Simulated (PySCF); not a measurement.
Gas-phase reaction: CH₂CHF + CH₃CF₃ + 6 H = 4 CH₃F

Computed with PySCF and rigid-rotor harmonic-oscillator thermochemistry at 1 bar. † marks an energy on the PBE0/def2-TZVP geometry and frequencies; other levels use their own. Open shells (unrestricted): H (multiplicity 2); the rest are closed-shell singlets.

PBE0/def2-TZVP gives ΔH°(298 K) = -1300 kJ.

**Question.** What do LDA/def2-TZVP†, HF/def2-TZVP†, r2SCAN/def2-TZVP† give?

**Answer.** LDA/def2-TZVP†: -1375 kJ; HF/def2-TZVP†: -1067 kJ; r2SCAN/def2-TZVP†: -1308 kJ. For scale, ΔH°(298 K) is -1300 kJ at this level, -1330 kJ at ωB97M-V/def2-TZVP†, and runs from -1676 to -1021 kJ over the 20 levels computed († marks an energy on the PBE0/def2-TZVP geometry).
